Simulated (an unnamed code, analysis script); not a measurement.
## Fixed-spin-moment curve of YCo4B

Wanted: E(M), the field that holds each moment, and the spin susceptibility of YCo4B.

Program: the unnamed code. Level of theory: PBE, PAW set soft_2. Results are calculated unless marked as measured.

Report form: the programs' logs are mostly left out.

### 1. Starting point

Symmetry: P6/mmm, No. 191, hexagonal system. The conventional cell has a = 5.020 Å, b = 5.020 Å, c = 6.893 Å, α = 90.00°, β = 90.00°, γ = 120.00°. Y has 6 B at 2.90 Å and 12 Co at 2.92 Å nearest. Y has 18 Co at 2.90 to 3.18 Å nearest. Co has 9 Co at 2.43 to 2.90 Å and 3 Y at 2.90 Å nearest. Nearest to Co lie 2 B at 2.08 Å and 7 Co at 2.43 to 2.99 Å and 4 Y at 2.92 to 3.18 Å. B has 6 Co at 2.08 Å and 3 Y at 2.90 Å and 3 B at 2.90 Å nearest. Farther neighbours are not listed.

The cell of this run holds 12 atoms, 8 of them with a starting moment; values «a cell» refer to the cell of the run in question.

### 2. Starting state

The work starts on two spin channels, which tell the size of the moments.

input.yaml reads:

```yaml
crystal:
  lattice:
    - [5.02, 0.0, 0.0]
    - [-2.51, 4.347447527, 0.0]
    - [0.0, 0.0, 6.893]
  atoms:
    - { symbol: "Y", position: [0.0, 0.0, 0.5] }
    - { symbol: "Y", position: [0.0, 0.0, 0.0] }
    - { symbol: Co, position: [0.3333333333, 0.6666666667, 0.0], spin: 2.0 }
    - { symbol: Co, position: [0.6666666667, 0.3333333333, 0.0], spin: 2.0 }
    - { symbol: Co, position: [0.5, 0.0, 0.283], spin: 2.0 }
    - { symbol: Co, position: [0.5, 0.5, 0.283], spin: 2.0 }
    - { symbol: Co, position: [0.0, 0.5, 0.283], spin: 2.0 }
    - { symbol: Co, position: [0.0, 0.5, 0.717], spin: 2.0 }
    - { symbol: Co, position: [0.5, 0.5, 0.717], spin: 2.0 }
    - { symbol: Co, position: [0.5, 0.0, 0.717], spin: 2.0 }
    - { symbol: B, position: [0.3333333333, 0.6666666667, 0.5] }
    - { symbol: B, position: [0.6666666667, 0.3333333333, 0.5] }
magnetization:
  spin_polarized: true
kpoints:
  mp_grid: { grid: [8, 8, 6] }
hamiltonian:
  xc: pbe
scf:
  occupations: { method: fermi_dirac, width: 0.05 }
  max_iter: 120
  convergence: { dr2_threshold: 1.0e-08 }
output:
  write_density: true
  write_potential: true
  elf: true
  volumetric_format: npy
```

Command:

```console
$ dft run input.yaml --threads 1 --pin off --max-ram 2560MiB --backend cpu --events-out ev --progress --plain --runs-dir out
```

Wall time 2.7 min (1 thread of Arm Neoverse V2, shared host); peak memory 1.1 GiB.

Spin moment in the atom's sphere by atom:

| atom | spin moment in the atom's sphere (μB) |
| --- | --- |
| Y1 | -0.12 |
| Y2 | -0.12 |
| Co3 | 1.63 |
| Co4 | 1.63 |
| Co5 | 0.83 |
| Co6 | 0.83 |
| Co7 | 0.83 |
| Co8 | 0.83 |
| Co9 | 0.83 |
| Co10 | 0.83 |
| B11 | -0.05 |
| B12 | -0.05 |

Tables count atoms from 1; parts of the log count from 0.

The run ends ferromagnetic on the main sites, with smaller opposed moments on others, with a net moment of 7.37 μB a cell. Only this order was typed.

Spin density in the ac plane at fractional y = 0.000, with atoms of Y and Co within 0.2 Å of it.

Values in e/Å³, 19 rows by 14 columns, each cell a mean:
```
0.0 0.0 0.0 0.0 0.0 0.0 0.0 0.0 0.0 0.0 0.0 0.0 0.0 0.0
0.0 0.0 0.0 0.0 0.0 0.0 0.0 0.0 0.0 0.0 0.0 0.0 0.0 0.0
0.0 0.0 0.0 0.0 0.0 0.0 0.0 0.0 0.0 0.0 0.0 0.0 0.0 0.0
0.0 0.0 0.0 0.0 0.0 0.1 0.2 0.3 0.1 0.0 0.0 0.0 0.0 0.0
0.0 0.0 0.0 0.0 0.0 0.1 1.0 1.8 0.4 0.1 0.0 0.0 0.0 0.0
0.0 0.0 0.0 0.0 0.0 0.2 1.3 2.4 0.5 0.1 0.0 0.0 0.0 0.0
0.0 0.0 0.0 0.0 0.0 0.1 0.3 0.5 0.2 0.0 0.0 0.0 0.0 0.0
0.0 0.0 0.0 0.0 0.0 0.0 0.1 0.1 0.0 0.0 0.0 0.0 0.0 0.0
0.0 0.0 0.0 0.0 0.0 0.0 0.0 0.0 0.0 0.0 0.0 0.0 0.0 0.0
0.0 0.0 0.0 0.0 0.0 0.0 0.0 0.0 0.0 0.0 0.0 0.0 0.0 0.0
0.0 0.0 0.0 0.0 0.0 0.0 0.0 0.0 0.0 0.0 0.0 0.0 0.0 0.0
0.0 0.0 0.0 0.0 0.0 0.0 0.1 0.2 0.1 0.0 0.0 0.0 0.0 0.0
0.0 0.0 0.0 0.0 0.0 0.1 0.7 1.3 0.3 0.0 0.0 0.0 0.0 0.0
0.0 0.0 0.0 0.0 0.0 0.2 1.4 2.7 0.6 0.1 0.0 0.0 0.0 0.0
0.0 0.0 0.0 0.0 0.0 0.1 0.5 0.8 0.2 0.0 0.0 0.0 0.0 0.0
0.0 0.0 0.0 0.0 0.0 0.0 0.1 0.1 0.0 0.0 0.0 0.0 0.0 0.0
0.0 0.0 0.0 0.0 0.0 0.0 0.0 0.0 0.0 0.0 0.0 0.0 0.0 0.0
0.0 0.0 0.0 0.0 0.0 0.0 0.0 0.0 0.0 0.0 0.0 0.0 0.0 0.0
0.0 0.0 0.0 0.0 0.0 0.0 0.0 0.0 0.0 0.0 0.0 0.0 0.0 0.0
```
Columns run along a (5.0 Å), rows up along c (6.9 Å). Atoms in or near the plane, at fractional coordinates: Y at (0.00, 0.50), Y at (0.00, 0.00), Co at (0.50, 0.28), Co at (0.50, 0.72).

Valence density in the ac plane at fractional y = 0.000, with atoms of Y and Co within 0.2 Å of it. It is the smooth field of the valence electrons, not physical close to the nuclei.

Ten steps, logarithmic in the rise over the least value, from '0' (0 e/Å³) to '9' (43 e/Å³), each cell a mean:
```
44200000000134
33100000000023
11000011100001
00000245310000
00001489620000
00001489620000
11000256410001
33100112100023
44200000000134
44200000000134
43200011000134
22100134210012
00001378620000
00001489730000
00001367520000
00000123200000
22000000000012
43200000000134
44300000000134
```
Columns run along a (5.0 Å), rows up along c (6.9 Å). Atoms in or near the plane, at fractional coordinates: Y at (0.00, 0.50), Y at (0.00, 0.00), Co at (0.50, 0.28), Co at (0.50, 0.72).

ELF in the ac plane at fractional y = 0.000, with atoms of Y and Co within 0.2 Å of it. It is the smooth field of the valence electrons, not physical close to the nuclei.

Ten even steps from '_' (0.07) to '@' (0.97), each cell a mean:
```
**%%**....::------::__--%%##
%%##--__::--::::::::....++%%
==::__..::........::..__..--
____..::....--==::..::..____
____::::..::%%@@++....::..__
____..::..--%%@@**....::____
==::__......==++::....__..--
%%##--__............__..**%%
**%%**..__::::::::..__--%%##
==%%##..__::::::::..__--%%**
##%%++__............__::##%%
##++..__....::::......__--**
______....::##%%==......____
____::::..--@@@@**....::..__
____..::..::++**--..::::..__
..____..............::..__..
##++..__::::::..::::..__--**
%%%%++__..--------::__::##%%
==%%##....::::::::::__==%%**
```
Columns run along a (5.0 Å), rows up along c (6.9 Å). Atoms in or near the plane, at fractional coordinates: Y at (0.00, 0.50), Y at (0.00, 0.00), Co at (0.50, 0.28), Co at (0.50, 0.72).

### 3. The same state on a denser mesh

Levels at the Fermi energy are partly filled, so moments and energy differences can hang on the k-mesh, and the state is solved again on a denser one.

input.yaml reads:

```yaml
crystal:
  lattice:
    - [5.02, 0.0, 0.0]
    - [-2.51, 4.347447527, 0.0]
    - [0.0, 0.0, 6.893]
  atoms:
    - { symbol: "Y", position: [0.0, 0.0, 0.5] }
    - { symbol: "Y", position: [0.0, 0.0, 0.0] }
    - { symbol: Co, position: [0.3333333333, 0.6666666667, 0.0], spin: 1.63 }
    - { symbol: Co, position: [0.6666666667, 0.3333333333, 0.0], spin: 1.63 }
    - { symbol: Co, position: [0.5, 0.0, 0.283], spin: 0.83 }
    - { symbol: Co, position: [0.5, 0.5, 0.283], spin: 0.83 }
    - { symbol: Co, position: [0.0, 0.5, 0.283], spin: 0.83 }
    - { symbol: Co, position: [0.0, 0.5, 0.717], spin: 0.83 }
    - { symbol: Co, position: [0.5, 0.5, 0.717], spin: 0.83 }
    - { symbol: Co, position: [0.5, 0.0, 0.717], spin: 0.83 }
    - { symbol: B, position: [0.3333333333, 0.6666666667, 0.5] }
    - { symbol: B, position: [0.6666666667, 0.3333333333, 0.5] }
magnetization:
  spin_polarized: true
kpoints:
  mp_grid: { grid: [9, 9, 6] }
hamiltonian:
  xc: pbe
scf:
  occupations: { method: fermi_dirac, width: 0.05 }
  max_iter: 120
  convergence: { dr2_threshold: 1.0e-08 }
basis:
  ecutwfc: 420.0
checkpoint:
  read: start
  write: ck
  compress: false
  write_wavefunctions: false
  write_every: 100000
```

Command:

```console
$ dft run input.yaml --threads 2 --pin off --max-ram 5120MiB --backend cpu --events-out ev --progress --plain --runs-dir out
```

Elapsed: 52 s, on 2 threads; peak memory 1.3 GiB.

Spin moment in the atom's sphere by atom:

| atom | spin moment in the atom's sphere (μB) |
| --- | --- |
| Y1 | -0.12 |
| Y2 | -0.12 |
| Co3 | 1.63 |
| Co4 | 1.63 |
| Co5 | 0.84 |
| Co6 | 0.84 |
| Co7 | 0.84 |
| Co8 | 0.84 |
| Co9 | 0.84 |
| Co10 | 0.84 |
| B11 | -0.05 |
| B12 | -0.05 |

The run ends ferromagnetic on the main sites, with smaller opposed moments on others, with a net moment of 7.41 μB a cell, against 7.37 μB on the first mesh.

### 4. Without spin

The state without spin is the zero of E(M).

input.yaml, the sections that differ from step 3:

```yaml
crystal:
  lattice:
    - [5.02, 0.0, 0.0]
    - [-2.51, 4.347447527, 0.0]
    - [0.0, 0.0, 6.893]
  atoms:
    - { symbol: "Y", position: [0.0, 0.0, 0.5] }
    - { symbol: "Y", position: [0.0, 0.0, 0.0] }
    - { symbol: Co, position: [0.3333333333, 0.6666666667, 0.0] }
    - { symbol: Co, position: [0.6666666667, 0.3333333333, 0.0] }
    - { symbol: Co, position: [0.5, 0.0, 0.283] }
    - { symbol: Co, position: [0.5, 0.5, 0.283] }
    - { symbol: Co, position: [0.0, 0.5, 0.283] }
    - { symbol: Co, position: [0.0, 0.5, 0.717] }
    - { symbol: Co, position: [0.5, 0.5, 0.717] }
    - { symbol: Co, position: [0.5, 0.0, 0.717] }
    - { symbol: B, position: [0.3333333333, 0.6666666667, 0.5] }
    - { symbol: B, position: [0.6666666667, 0.3333333333, 0.5] }
# kpoints, hamiltonian, scf, basis: as in step 3
# magnetization: removed
# checkpoint: removed
```

Command:

```console
$ dft run input.yaml --threads 1 --pin off --max-ram 2560MiB --backend cpu --events-out ev --progress --plain --runs-dir out
```

It took 32 s on 1 thread; peak memory 0.73 GiB.

The free collinear run lies 517 meV below it.

### 5. Without spin, levels printed

Changes to input.yaml since step 4:

```diff
@@ -28 +28,3 @@
   ecutwfc: 420.0
+output:
+  eigenvalues: true
```

The job ended after 33 s (1 thread; peak memory 0.74 GiB).

### 6. Total moment fixed at 1.333 μB

Two Fermi levels, one a spin, hold the total moment exactly, which reaches states that a free run would leave.

input.yaml reads:

```yaml
crystal:
  lattice:
    - [5.02, 0.0, 0.0]
    - [-2.51, 4.347447527, 0.0]
    - [0.0, 0.0, 6.893]
  atoms:
    - { symbol: "Y", position: [0.0, 0.0, 0.5] }
    - { symbol: "Y", position: [0.0, 0.0, 0.0] }
    - { symbol: Co, position: [0.3333333333, 0.6666666667, 0.0], spin: 0.1668 }
    - { symbol: Co, position: [0.6666666667, 0.3333333333, 0.0], spin: 0.1666 }
    - { symbol: Co, position: [0.5, 0.0, 0.283], spin: 0.1666 }
    - { symbol: Co, position: [0.5, 0.5, 0.283], spin: 0.1666 }
    - { symbol: Co, position: [0.0, 0.5, 0.283], spin: 0.1666 }
    - { symbol: Co, position: [0.0, 0.5, 0.717], spin: 0.1666 }
    - { symbol: Co, position: [0.5, 0.5, 0.717], spin: 0.1666 }
    - { symbol: Co, position: [0.5, 0.0, 0.717], spin: 0.1666 }
    - { symbol: B, position: [0.3333333333, 0.6666666667, 0.5] }
    - { symbol: B, position: [0.6666666667, 0.3333333333, 0.5] }
magnetization:
  spin_polarized: true
  initial_magnetization: 1.333
  spin_locking: { lock_magnetization: hard }
kpoints:
  mp_grid: { grid: [9, 9, 6] }
hamiltonian:
  xc: pbe
scf:
  occupations: { method: fermi_dirac, width: 0.05 }
  max_iter: 120
  convergence: { dr2_threshold: 1.0e-08 }
basis:
  ecutwfc: 420.0
```

Wall time 10 min (1 thread); peak memory 1.1 GiB.

The run was cut off at the time left to it in the session, and no result is taken from it.

### 7. Total moment fixed at 2.667 μB

input.yaml reads:

```yaml
crystal:
  lattice:
    - [5.02, 0.0, 0.0]
    - [-2.51, 4.347447527, 0.0]
    - [0.0, 0.0, 6.893]
  atoms:
    - { symbol: "Y", position: [0.0, 0.0, 0.5] }
    - { symbol: "Y", position: [0.0, 0.0, 0.0] }
    - { symbol: Co, position: [0.3333333333, 0.6666666667, 0.0], spin: 0.3332 }
    - { symbol: Co, position: [0.6666666667, 0.3333333333, 0.0], spin: 0.3334 }
    - { symbol: Co, position: [0.5, 0.0, 0.283], spin: 0.3334 }
    - { symbol: Co, position: [0.5, 0.5, 0.283], spin: 0.3334 }
    - { symbol: Co, position: [0.0, 0.5, 0.283], spin: 0.3334 }
    - { symbol: Co, position: [0.0, 0.5, 0.717], spin: 0.3334 }
    - { symbol: Co, position: [0.5, 0.5, 0.717], spin: 0.3334 }
    - { symbol: Co, position: [0.5, 0.0, 0.717], spin: 0.3334 }
    - { symbol: B, position: [0.3333333333, 0.6666666667, 0.5] }
    - { symbol: B, position: [0.6666666667, 0.3333333333, 0.5] }
magnetization:
  spin_polarized: true
  initial_magnetization: 2.667
  spin_locking: { lock_magnetization: hard }
kpoints:
  mp_grid: { grid: [9, 9, 6] }
hamiltonian:
  xc: pbe
scf:
  occupations: { method: fermi_dirac, width: 0.05 }
  max_iter: 120
  convergence: { dr2_threshold: 1.0e-08 }
basis:
  ecutwfc: 420.0
```

Run time: 5.1 min. Hardware: 1 thread; peak memory 1.2 GiB.

The energy is -155 meV from the state without spin, and the largest site carries 1.11 μB.

### 8. Total moment fixed at 6.667 μB

input.yaml reads:

```yaml
crystal:
  lattice:
    - [5.02, 0.0, 0.0]
    - [-2.51, 4.347447527, 0.0]
    - [0.0, 0.0, 6.893]
  atoms:
    - { symbol: "Y", position: [0.0, 0.0, 0.5] }
    - { symbol: "Y", position: [0.0, 0.0, 0.0] }
    - { symbol: Co, position: [0.3333333333, 0.6666666667, 0.0], spin: 0.8332 }
    - { symbol: Co, position: [0.6666666667, 0.3333333333, 0.0], spin: 0.8334 }
    - { symbol: Co, position: [0.5, 0.0, 0.283], spin: 0.8334 }
    - { symbol: Co, position: [0.5, 0.5, 0.283], spin: 0.8334 }
    - { symbol: Co, position: [0.0, 0.5, 0.283], spin: 0.8334 }
    - { symbol: Co, position: [0.0, 0.5, 0.717], spin: 0.8334 }
    - { symbol: Co, position: [0.5, 0.5, 0.717], spin: 0.8334 }
    - { symbol: Co, position: [0.5, 0.0, 0.717], spin: 0.8334 }
    - { symbol: B, position: [0.3333333333, 0.6666666667, 0.5] }
    - { symbol: B, position: [0.6666666667, 0.3333333333, 0.5] }
magnetization:
  spin_polarized: true
  initial_magnetization: 6.667
  spin_locking: { lock_magnetization: hard }
kpoints:
  mp_grid: { grid: [9, 9, 6] }
hamiltonian:
  xc: pbe
scf:
  occupations: { method: fermi_dirac, width: 0.05 }
  max_iter: 120
  convergence: { dr2_threshold: 1.0e-08 }
basis:
  ecutwfc: 420.0
```

Wall time 4.8 min (1 thread); peak memory 1.3 GiB.

The energy is -494 meV from the state without spin, and the largest site carries 1.59 μB, while atom no. 2 (Y) stands against the total with -0.12 μB.

### 9. Total moment fixed at 12 μB

input.yaml reads:

```yaml
crystal:
  lattice:
    - [5.02, 0.0, 0.0]
    - [-2.51, 4.347447527, 0.0]
    - [0.0, 0.0, 6.893]
  atoms:
    - { symbol: "Y", position: [0.0, 0.0, 0.5] }
    - { symbol: "Y", position: [0.0, 0.0, 0.0] }
    - { symbol: Co, position: [0.3333333333, 0.6666666667, 0.0], spin: 1.5 }
    - { symbol: Co, position: [0.6666666667, 0.3333333333, 0.0], spin: 1.5 }
    - { symbol: Co, position: [0.5, 0.0, 0.283], spin: 1.5 }
    - { symbol: Co, position: [0.5, 0.5, 0.283], spin: 1.5 }
    - { symbol: Co, position: [0.0, 0.5, 0.283], spin: 1.5 }
    - { symbol: Co, position: [0.0, 0.5, 0.717], spin: 1.5 }
    - { symbol: Co, position: [0.5, 0.5, 0.717], spin: 1.5 }
    - { symbol: Co, position: [0.5, 0.0, 0.717], spin: 1.5 }
    - { symbol: B, position: [0.3333333333, 0.6666666667, 0.5] }
    - { symbol: B, position: [0.6666666667, 0.3333333333, 0.5] }
magnetization:
  spin_polarized: true
  initial_magnetization: 12.0
  spin_locking: { lock_magnetization: hard }
kpoints:
  mp_grid: { grid: [9, 9, 6] }
hamiltonian:
  xc: pbe
scf:
  occupations: { method: fermi_dirac, width: 0.05 }
  max_iter: 120
  convergence: { dr2_threshold: 1.0e-08 }
basis:
  ecutwfc: 420.0
```

Elapsed: 2.6 min, on 1 thread; peak memory 1.4 GiB.

The energy is 351 meV from the state without spin, and the largest site carries 1.90 μB.

5 more runs differ from these in the same keys alone and are tabled below.

### 10. No field, tight threshold

A field gives a second route to the same curve. A thousand tesla shift each spin by 58 meV, and the threshold is tightened so that small induced moments are resolved.

input.yaml reads:

```yaml
crystal:
  lattice:
    - [5.02, 0.0, 0.0]
    - [-2.51, 4.347447527, 0.0]
    - [0.0, 0.0, 6.893]
  atoms:
    - { symbol: "Y", position: [0.0, 0.0, 0.5] }
    - { symbol: "Y", position: [0.0, 0.0, 0.0] }
    - { symbol: Co, position: [0.3333333333, 0.6666666667, 0.0], spin: 1.63 }
    - { symbol: Co, position: [0.6666666667, 0.3333333333, 0.0], spin: 1.63 }
    - { symbol: Co, position: [0.5, 0.0, 0.283], spin: 0.84 }
    - { symbol: Co, position: [0.5, 0.5, 0.283], spin: 0.84 }
    - { symbol: Co, position: [0.0, 0.5, 0.283], spin: 0.84 }
    - { symbol: Co, position: [0.0, 0.5, 0.717], spin: 0.84 }
    - { symbol: Co, position: [0.5, 0.5, 0.717], spin: 0.84 }
    - { symbol: Co, position: [0.5, 0.0, 0.717], spin: 0.84 }
    - { symbol: B, position: [0.3333333333, 0.6666666667, 0.5] }
    - { symbol: B, position: [0.6666666667, 0.3333333333, 0.5] }
magnetization:
  spin_polarized: true
kpoints:
  mp_grid: { grid: [9, 9, 6] }
hamiltonian:
  xc: pbe
scf:
  occupations: { method: fermi_dirac, width: 0.05 }
  max_iter: 120
  convergence: { dr2_threshold: 1.0e-10 }
basis:
  ecutwfc: 420.0
```

Elapsed: 2.8 min, on 1 thread; peak memory 1.3 GiB.

The net moment is 7.41 μB a cell.

### 11. Field of 1500 T

Changes to input.yaml since step 10:

```diff
@@ -20,2 +20,3 @@
   spin_polarized: true
+  magnetic_field: 1500.0
 kpoints:
```

Wall time 3 min (1 thread); peak memory 1.2 GiB.

The net moment is 8.32 μB a cell.

The other 2 runs of this kind were made alike; their results stand in the table below.

### 12. E(M) and M(B)

Energy less the state without spin against total moment:

| total moment (μB/cell) | energy less the state without spin (meV/cell) |
| --- | --- |
| 0.00 | 0 |
| 2.67 | -155 |
| 4.00 | -274 |
| 5.33 | -398 |
| 6.67 | -494 |
| 8.00 | -499 |
| 9.33 | -350 |
| 10.67 | -80.3 |
| 12.00 | 351 |

The field that holds a moment is half the difference of the two Fermi levels over μB.

Table of field that holds the moment by total moment:

| total moment (μB/cell) | field that holds the moment (T) |
| --- | --- |
| 2.67 | -1424 |
| 4.00 | -1620 |
| 5.33 | -1513 |
| 6.67 | -906 |
| 8.00 | 1029 |
| 9.33 | 2697 |
| 10.67 | 4398 |
| 12.00 | 6754 |

Site moments:

| total (μB) | Y no. 1 (μB) | Y no. 2 (μB) | Co no. 3 (μB) | Co no. 4 (μB) | Co no. 5 (μB) | Co no. 6 (μB) | Co no. 7 (μB) | Co no. 8 (μB) | Co no. 9 (μB) | Co no. 10 (μB) | B no. 11 (μB) | B no. 12 (μB) |
| --- | --- | --- | --- | --- | --- | --- | --- | --- | --- | --- | --- | --- |
| 2.667 | -0.0469 | -0.0586 | 1.115 | 1.115 | 0.1535 | 0.1535 | 0.1535 | 0.1535 | 0.1535 | 0.1535 | -0.0165 | -0.0165 |
| 4 | -0.0736 | -0.0825 | 1.327 | 1.327 | 0.3344 | 0.3344 | 0.3344 | 0.3344 | 0.3344 | 0.3344 | -0.0278 | -0.0278 |
| 5.333 | -0.0984 | -0.103 | 1.484 | 1.484 | 0.5276 | 0.5276 | 0.5276 | 0.5276 | 0.5276 | 0.5276 | -0.0383 | -0.0383 |
| 6.667 | -0.1165 | -0.117 | 1.595 | 1.595 | 0.7246 | 0.7246 | 0.7246 | 0.7246 | 0.7246 | 0.7246 | -0.0461 | -0.0461 |
| 8 | -0.1226 | -0.1189 | 1.676 | 1.676 | 0.9106 | 0.9106 | 0.9106 | 0.9106 | 0.9106 | 0.9106 | -0.0458 | -0.0458 |
| 9.333 | -0.1136 | -0.1067 | 1.771 | 1.771 | 1.067 | 1.067 | 1.067 | 1.067 | 1.067 | 1.067 | -0.0347 | -0.0347 |
| 10.67 | -0.1032 | -0.0947 | 1.835 | 1.835 | 1.233 | 1.233 | 1.233 | 1.233 | 1.233 | 1.233 | -0.0195 | -0.0195 |
| 12 | -0.068 | -0.0631 | 1.905 | 1.905 | 1.372 | 1.372 | 1.372 | 1.372 | 1.372 | 1.372 | -2.00e-4 | -2.00e-4 |

Table of total moment by field:

| field (T) | total moment (μB/cell) |
| --- | --- |
| 0 | 7.41 |
| 300 | 7.57 |
| 600 | 7.74 |
| 1500 | 8.32 |

A Landau fit E = a2 M² + a4 M⁴ + a6 M⁶ (meV, μB):

This step gave:

```yaml
landau_coefficients_a2_a4_a6: -20.48, 0.2320, -5.06e-4 meV/μB², meV/μB^4, meV/μB^6
r_m_s_miss_of_the_landau_fit: 8.859 meV
```

### 13. What came out

```yaml
state_of_the_free_run: ferromagnetic
net_moment_of_the_free_run: 7.41 μB
energy_of_the_free_run_from_the_state_without_spin: -517 meV a cell
lowest_of_the_fixed_moments_tried: M = 8 μB, -499 meV
dm_db_between_0_and_300_t: 0.536 μB a cell per 1000 T
```

At this level the system is magnetic: the free run keeps 1.63 μB on the largest site. No other order was typed. The free run, at 7.41 μB, lies 517 meV under the state without spin and so below every fixed moment tried: the minimum falls between two of them. Among the fixed moments, E(M) falls 499 meV below the state without spin and is lowest near 8 μB on this grid. The field acts on spins alone. The 13 fixed-moment and field runs took 54 min of wall time, added up. Energies are free energies at a smearing of 0.05 eV, and with partly filled levels differences shift, at times strongly, as the smearing goes to zero.

[Logs and program files are shortened in this print: banners, set-up blocks, solver, clock and traceback lines can be left out without a mark of their own.]

[Logs are printed without paths, hosts, clocks, repeated set-up lines and the standing remarks that a program may print on its own settings, such as how far it seeks lower states.]

[Hosts, paths, dates, database ids (printed as entryN), source tags and the programs' standing remarks are cut or masked in the printed files.]
